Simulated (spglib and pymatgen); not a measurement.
## Er(SiRu)2 in I4/mmm

```cif
data_Er2Ru4Si4
_chemical_formula_sum 'Er2 Si4 Ru4'
_space_group_name_H-M_alt 'I4/mmm'
_space_group_IT_number 139
_space_group_name_Hall '-I 4 2'
_cell_length_a 4.15386
_cell_length_b 4.15386
_cell_length_c 9.45996
_cell_angle_alpha 90.000
_cell_angle_beta 90.000
_cell_angle_gamma 90.000
loop_
_atom_site_label
_atom_site_type_symbol
_atom_site_symmetry_multiplicity
_atom_site_Wyckoff_symbol
_atom_site_fract_x
_atom_site_fract_y
_atom_site_fract_z
_atom_site_occupancy
Er1 Er 2 a 0.00000 0.00000 0.00000 1
Si1 Si 4 e 0.00000 0.00000 0.36848 1
Ru1 Ru 4 d 0.00000 0.50000 0.25000 1
```

Describe the stacking of atomic layers parallel to (001) and the surface mesh of an ideal cut.

Surface mesh 4.154 Å × 4.154 Å, angle 90.0°, area 17.25 Å². The stacking repeats (up to a lateral shift) every 4.730 Å. Layers (atoms within 0.1 Å grouped), per mesh:

```csv
layer,height (Å),atoms,gap to next (Å)
1,0.00,Si,1.12
2,1.12,Ru2,1.12
3,2.24,Si,1.24
4,3.49,Er,1.24
```

The structure is the DFT-relaxed one (GGA, GGA+U or r2SCAN) of Materials Project entry mp-5022. Analysis: spglib and pymatgen, 0.01 Å.
